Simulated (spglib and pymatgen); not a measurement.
## Lu₂Ga₅Ni₁₂ structure problem

Space group P6₃/mmc (No. 194); a = 8.383 Å, b = 8.383 Å, c = 8.289 Å, α = 90.00°, β = 90.00°, γ = 120.00°

```tsv
atom	site	symmetry	x	y	z
Lu	2b	-6m2	0.0000	0.0000	0.2500
Lu	2d	-6m2	0.6667	0.3333	0.2500
Ga	4f	3m.	0.3333	0.6667	0.1058
Ga	6g	.2/m.	0.5000	0.5000	0.5000
Ni	12j	m..	0.0266	0.3520	0.2500
Ni	12k	.m.	0.3324	0.1662	0.0145
```

Primitive lattice vectors (Å):
```
 8.3833   0.0000   0.0000
-4.1917   7.2602   0.0000
 0.0000   0.0000   8.2888
```

### Question
Give the reciprocal lattice vectors (with 2π) and the volume of the Brillouin zone.

### Answer
rows in 1/Å:
```
0.7495  0.4327  0.0000
0.0000  0.8654  0.0000
0.0000  0.0000  0.7580
```

Zone volume 0.4917 Å⁻³.

### Question
Reduce the Γ-centred 5×5×4 Monkhorst–Pack mesh by symmetry and time reversal: how many points are left?

### Answer
15 of 100.

Structure: Materials Project mp-1201787, relaxed with DFT. Worked out with spglib and pymatgen to 0.01 Å.
